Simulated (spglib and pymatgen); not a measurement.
Space group I4/mmm (No. 139); a = 4.596 Å, b = 4.596 Å, c = 17.905 Å, α = 90.00°, β = 90.00°, γ = 90.00°

```
atom  site  symmetry       x       y       z
----  ----  --------  ------  ------  ------
Pr      4e       4mm  0.0000  0.0000  0.3201
Nd      4c      mmm.  0.0000  0.5000  0.0000
Sb      4e       4mm  0.0000  0.0000  0.1367
```

**Question.** Decompose the zone-centre vibrations into irreducible representations and say which are IR or Raman active.

**Answer.** Point group 4/mmm, 6 atoms in the primitive cell, 18 modes. Γ = 2A1g + 2Eg + 3A2u + B2u + 4Eu. Acoustic: A2u + Eu. IR active: 2A2u + 3Eu. Raman active: 2A1g + 2Eg. Silent: B2u. (Labels as in phonopy's character tables, standard setting.)

Coordinates from mp-1219742 of the Materials Project (computed, not measured). (spglib and pymatgen; tolerance 0.01 Å.)
